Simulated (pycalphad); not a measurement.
Source of the numbers: pycalphad with the COST 507 light-alloy database (1999); pressure 1 atm. The database dates from 1999; later assessments differ in places, in temperatures and in the compounds included. Phase fractions are per mole of atoms. Kinetics are ignored, which matters at the lower temperatures.

Give the equilibrium state of Ti-4.25Nb (at.%) at 600 K.


```
T = 600.00 K, P = 101325 Pa, N = 1 mol of atoms
G = -21716 J/mol, H = 8358 J/mol, S = 50.12 J/(mol K)  (SER reference)
chemical potentials (J/mol): Ti -21577, Nb -24863
phase             fraction      x(Ti)      x(Nb)
HCP_A3              0.9603     0.9959     0.0041
BCC_A2              0.0397     0.0286     0.9714
```

Give the equilibrium state of Ti-4.25Nb (at.%) at 1950 K.

liquid, fraction 0.727, with 4.1 Nb at.%; bcc, fraction 0.273, with 4.7 Nb at.%.

BCC_A2 is bcc; HCP_A3 is hcp.
